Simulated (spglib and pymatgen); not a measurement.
```cif
data_C24Cs8Mn8N24
_chemical_formula_sum 'Cs8 Mn8 C24 N24'
_space_group_name_H-M_alt 'Fm-3m'
_space_group_IT_number 225
_space_group_name_Hall '-F 4 2 3'
_cell_length_a 10.10872
_cell_length_b 10.10872
_cell_length_c 10.10872
_cell_angle_alpha 90.000
_cell_angle_beta 90.000
_cell_angle_gamma 90.000
loop_
_atom_site_label
_atom_site_type_symbol
_atom_site_symmetry_multiplicity
_atom_site_Wyckoff_symbol
_atom_site_fract_x
_atom_site_fract_y
_atom_site_fract_z
_atom_site_occupancy
Cs1 Cs 8 c 0.25000 0.25000 0.25000 1
Mn1 Mn 4 b 0.50000 0.50000 0.50000 1
Mn2 Mn 4 a 0.00000 0.00000 0.00000 1
C1 C 24 e 0.00000 0.00000 0.19012 1
N1 N 24 e 0.00000 0.00000 0.30751 1
```

**Question.** Describe the stacking of atomic layers parallel to (110) and the surface mesh of an ideal cut.

**Answer.** Surface mesh 7.148 Å × 10.109 Å, angle 90.0°, area 72.26 Å². The stacking repeats (up to a lateral shift) every 3.574 Å. Layers (atoms within 0.1 Å grouped), per mesh:

```csv
layer,height (Å),atoms,gap to next (Å)
1,0.01,C2 N2,0.84
2,0.85,N2 C2,1.37
3,2.22,C2 Mn2 N2 Cs2,1.37
```

The structure is the DFT-relaxed one (GGA, GGA+U or r2SCAN) of Materials Project entry mp-863692. Analysis: spglib and pymatgen, 0.01 Å.
